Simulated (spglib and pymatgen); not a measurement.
Space group Amm2 (No. 38); a = 4.0690 Å, b = 4.0250 Å, c = 21.4039 Å, α = 90.00°, β = 90.00°, γ = 90.00°

| atom | site | symmetry | x | y | z |
|---|---|---|---|---|---|
| Y | 2b | mm2 | 0.5000 | 0.5000 | 0.7231 |
| Y | 2b | mm2 | 0.5000 | 0.5000 | 0.3859 |
| Ni | 2a | mm2 | 0.0000 | 0.0000 | 0.4446 |
| Ge | 2b | mm2 | 0.5000 | 0.5000 | 0.0013 |
| Ge | 2b | mm2 | 0.5000 | 0.5000 | 0.1179 |
| Ge | 2a | mm2 | 0.0000 | 0.0000 | 0.0015 |
| Ge | 2a | mm2 | 0.0000 | 0.0000 | 0.1188 |
| Ge | 2a | mm2 | 0.0000 | 0.0000 | 0.3371 |
| Ge | 2a | mm2 | 0.0000 | 0.0000 | 0.7630 |

Problem. List all atoms of the conventional cell.

Solution. 18 atoms, in fractional coordinates:

```json
[
 {"atom": "Y", "x": "0.5000", "y": "0.0000", "z": "0.2231"},
 {"atom": "Y", "x": "0.5000", "y": "0.5000", "z": "0.7231"},
 {"atom": "Y", "x": "0.5000", "y": "0.0000", "z": "0.8859"},
 {"atom": "Y", "x": "0.5000", "y": "0.5000", "z": "0.3859"},
 {"atom": "Ni", "x": "0.0000", "y": "0.0000", "z": "0.4446"},
 {"atom": "Ni", "x": "0.0000", "y": "0.5000", "z": "0.9446"},
 {"atom": "Ge", "x": "0.5000", "y": "0.0000", "z": "0.5013"},
 {"atom": "Ge", "x": "0.5000", "y": "0.5000", "z": "0.0013"},
 {"atom": "Ge", "x": "0.5000", "y": "0.0000", "z": "0.6179"},
 {"atom": "Ge", "x": "0.5000", "y": "0.5000", "z": "0.1179"},
 {"atom": "Ge", "x": "0.0000", "y": "0.0000", "z": "0.0015"},
 {"atom": "Ge", "x": "0.0000", "y": "0.5000", "z": "0.5015"},
 {"atom": "Ge", "x": "0.0000", "y": "0.0000", "z": "0.1188"},
 {"atom": "Ge", "x": "0.0000", "y": "0.5000", "z": "0.6188"},
 {"atom": "Ge", "x": "0.0000", "y": "0.0000", "z": "0.3371"},
 {"atom": "Ge", "x": "0.0000", "y": "0.5000", "z": "0.8371"},
 {"atom": "Ge", "x": "0.0000", "y": "0.0000", "z": "0.7630"},
 {"atom": "Ge", "x": "0.0000", "y": "0.5000", "z": "0.2630"}
]
```

The structure is the DFT-relaxed one (GGA, GGA+U or r2SCAN) of Materials Project entry mp-1205805. By spglib and pymatgen, symprec 0.01 Å.
